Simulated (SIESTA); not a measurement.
Worked example: self-consistent single point of CaMg₅ (P-62m, 6 atoms in the cell) in SIESTA

Computed with GGA PBEsol, numerical atomic orbitals DZP, PseudoDojo PBEsol standard norm-conserving potentials (rewritten from UPF to PSML) (SIESTA).

The input file:

```
# files in the folder: Ca.psml Mg.psml (PseudoDojo PBEsol standard)
SystemName  CaMg5
SystemLabel siesta

NumberOfAtoms                6
NumberOfSpecies              2
%block ChemicalSpeciesLabel
  1 20 Ca
  2 12 Mg
%endblock ChemicalSpeciesLabel
LatticeConstant              1.0 Ang
%block LatticeVectors
     5.844230000    0.000000000    0.000000000
    -2.922115000    5.061252000    0.000000000
     0.000000000    0.000000000    5.170900000
%endblock LatticeVectors
AtomicCoordinatesFormat      Ang
%block AtomicCoordinatesAndAtomicSpecies
     0.000000000    0.000000000    2.585450000  1
    -1.775214084    3.074761203    0.000000000  2
     3.550428167    0.000000000    0.000000000  2
     1.146900916    1.986490797    0.000000000  2
     2.922117922    1.687082313    2.585450000  2
    -0.000002922    3.374169687    2.585450000  2
%endblock AtomicCoordinatesAndAtomicSpecies

XC.functional                GGA
XC.authors                   PBEsol
PAO.BasisSize                DZP
PAO.EnergyShift              0.005 Ry
MeshCutoff                   400 Ry
%block kgrid.MonkhorstPack
    5   0   0  0.0
    0   5   0  0.0
    0   0   5  0.0
%endblock kgrid.MonkhorstPack
OccupationFunction           MP
OccupationMPOrder            1
ElectronicTemperature        50.0 meV

MaxSCFIterations             150
SCF.Mixer.Method             Pulay
SCF.Mixer.Weight             0.1
SCF.Mixer.History            8
SCF.DM.Tolerance             1.0E-04
Diag.ParallelOverK           true
WriteForces                  true
Charge.Mulliken              end
```

Output, abridged:

```
reinit: Reading from file input.fdf

reinit: System Name: CaMg5
reinit: System Label: siesta

coor:   Atomic-coordinates input format  =     Cartesian coordinates
coor:                                          (in Angstroms)

siesta: Atomic coordinates (Bohr) and species
siesta:      0.00000   0.00000   4.88579  1        1
siesta:     -3.35467   5.81046   0.00000  2        2
siesta:      6.70934   0.00000   0.00000  2        3
siesta:      2.16733   3.75392   0.00000  2        4
siesta:      5.52200   3.18812   4.88579  2        5
siesta:     -0.00001   6.37626   4.88579  2        6

siesta: System type = bulk

initatomlists: Number of atoms, orbitals, and projectors:      6    54    58

siesta: ******************** Simulation parameters ****************************
redata: Spin configuration                          = none
redata: Time-Reversal Symmetry                      = T
redata: Number of Atomic Species                    =        2
redata: Mesh Cutoff                                 =   400.0000 Ry
redata: Net charge of the system                    =     0.0000 |e|
redata: Min. number of SCF Iter                     =        0
redata: Max. number of SCF Iter                     =      150
redata: SCF convergence failure will abort job
redata: SCF mix quantity                            = Hamiltonian
redata: Mix DM or H after convergence               =   F
redata: Recompute H after scf cycle                 =   F
redata: Mix DM in first SCF step                    =   T
redata: No kicks to SCF
redata: DM Mixing Weight for Kicks                  =     0.5000
redata: Require Harris convergence for SCF          =   F
redata: Harris energy tolerance for SCF             =     0.000100 eV
redata: Require DM convergence for SCF              =   T
redata: DM tolerance for SCF                        =     0.000100
redata: Require EDM convergence for SCF             =   F
   [... lines left out ...]
diag: Used triangular part                          = Lower
diag: Absolute tolerance                            =  0.100E-15
diag: Orthogonalization factor                      =  0.100E-05
diag: Memory factor                                 =  1.0000

superc: Internal auxiliary supercell:     5 x     5 x     5  =     125
superc: Number of atoms, orbitals, and projectors:    750   6750   7250

                        Single-point calculation

superc: Internal auxiliary supercell:     5 x     5 x     5  =     125
superc: Number of atoms, orbitals, and projectors:    750   6750   7250

outcell: Unit cell vectors (Ang):
        5.844230    0.000000    0.000000
       -2.922115    5.061252    0.000000
        0.000000    0.000000    5.170900

outcell: Cell vector modules (Ang)   :    5.844230    5.844230    5.170900
outcell: Cell angles (23,13,12) (deg):     90.0000     90.0000    120.0000
outcell: Cell volume (Ang**3)        :    152.9507
new_DM -- step:     1
Initializing Density Matrix...

Attempting to read DM from file... Failed...
DM filled with atomic data:

InitMesh: MESH = 64 x 64 x 64 = 262144
InitMesh: Mesh cutoff (required, used) =   400.000   423.379 Ry

stepf: Methfessel-Paxton step function
       Using Hermite-Gauss polynomials of order  1
        iscf     Eharris(eV)        E_KS(eV)     FreeEng(eV)     dDmax    Ef(eV) dHmax(eV)
   scf:    1    -9096.452863    -9115.744763    -9115.746529  1.613328 -3.299967  2.963227
   scf:    2    -9115.815905    -9115.780616    -9115.782257  0.029347 -3.310977  2.610587
   scf:    3    -9115.975361    -9115.891482    -9115.892240  0.175653 -3.391934  0.118495
   scf:    4    -9115.896791    -9115.894633    -9115.895464  0.013287 -3.390811  0.075288
   scf:    5    -9115.894937    -9115.894805    -9115.895669  0.003533 -3.389562  0.069306
   scf:    6    -9115.894812    -9115.894825    -9115.895759  0.004977 -3.389877  0.009491
   scf:    7    -9115.894843    -9115.894834    -9115.895762  0.000414 -3.389880  0.002652
   scf:    8    -9115.894845    -9115.894840    -9115.895762  0.000345 -3.389965  0.002657
   scf:    9    -9115.894843    -9115.894841    -9115.895762  0.000157 -3.389963  0.000620
   scf:   10    -9115.894840    -9115.894841    -9115.895762  0.000043 -3.389963  0.000187
SCF Convergence by DM+H criterion
max |DM_out - DM_in|         :     0.0000429537
max |H_out - H_in|      (eV) :     0.0001868968
SCF cycle converged after 10 iterations

Using DM_out to compute the final energy and forces

siesta: E_KS(eV) =            -9115.8948

siesta: E_KS - E_eggbox =     -9115.8948

siesta: Atomic forces (eV/Ang):
     1    0.000003    0.000006   -0.000000
     2   -0.072878    0.126173    0.000000
     3    0.145709   -0.000027    0.000000
     4   -0.072841   -0.126164   -0.000000
     5   -0.000042    0.000034    0.000000
     6    0.000050   -0.000021   -0.000000
   Tot    0.000002    0.000001    0.000000
   Max    0.145709
   Res    0.059482    sqrt( Sum f_i^2 / 3N )
   Max    0.145709    constrained

Stress tensor Voigt[x,y,z,yz,xz,xy] (kbar):      -33.84      -33.52      -38.76       -0.00        0.00        0.28
(Free)E + p*V (eV/cell)    -9112.5189
Target enthalpy (eV/cell)    -9115.8958

siesta: Program's energy decomposition (eV):
siesta: Ebs     =     -2542.371500
siesta: Eions   =     11493.781703
siesta: Ena     =      1004.169821
siesta: Ekin    =      4936.748326
siesta: Enl     =     -2361.730927
siesta: Eso     =         0.000000
siesta: Edftu   =         0.000000
siesta: DEna    =        48.369913
siesta: DUscf   =         1.185012
siesta: DUext   =         0.000000
siesta: Ex      =     -1171.361988
siesta: Ec      =       -79.493295
siesta: Exc     =     -1250.855283
siesta: Eharris =     -9115.894840
siesta: Etot    =     -9115.894841
siesta: FreeEng =     -9115.895762

siesta: Atomic forces (eV/Ang):
siesta:      1    0.000003    0.000006   -0.000000
siesta:      2   -0.072878    0.126173    0.000000
siesta:      3    0.145709   -0.000027    0.000000
siesta:      4   -0.072841   -0.126164   -0.000000
siesta:      5   -0.000042    0.000034    0.000000
siesta:      6    0.000050   -0.000021   -0.000000
siesta: ----------------------------------------
siesta:    Tot    0.000002    0.000001    0.000000

siesta: Stress tensor (static) (eV/Ang**3):
siesta:    -0.021123    0.000176    0.000000
siesta:     0.000176   -0.020920   -0.000000
siesta:     0.000000   -0.000000   -0.024191

siesta: Cell volume =        152.950676 Ang**3

siesta: Pressure (static):
siesta:                Solid            Molecule  Units
siesta:           0.00024046          0.00022384  Ry/Bohr**3
siesta:           0.02207810          0.02055179  eV/Ang**3
siesta:          35.37302028         32.92760192  kBar

mulliken: Atomic and Orbital Populations:

Species: Ca
Atom  Qatom  Qorb
               3s      4s      4s      3py     3pz     3px     4py     4pz
               4px
   1  9.108   1.973   0.538   0.059   2.009   2.009   2.009   0.128   0.254
              0.128

Species: Mg
Atom  Qatom  Qorb
               2s      3s      3s      2py     2pz     2px     3py     3pz
               3px
   2 10.088   1.996   1.435  -0.394   2.013   2.013   2.014   0.349   0.356
              0.306
   3 10.088   1.996   1.435  -0.394   2.015   2.013   2.012   0.285   0.356
   [... 7 lines left out ...]

mulliken: Qtot =       60.000

Mulliken Atomic Populations:
Atom #   charge [q] valence [e]  Species
     1     0.892364    9.107636  Ca
     2    -0.088314   10.088314  Mg
     3    -0.088314   10.088314  Mg
     4    -0.088327   10.088327  Mg
     5    -0.313704   10.313704  Mg
     6    -0.313704   10.313704  Mg
 Total    -0.000000
```

The run converged in 10 iterations.

The starting cell comes from a database of computed structures (which also holds hypothetical and non-ambient phases and stackings), without a prior relaxation at this level. Values carry the incompleteness of an atom-centred basis. With a pressure of about 4 GPa the cell is away from its equilibrium volume at this level.

Cost on one core of a shared machine: roughly 30 s.
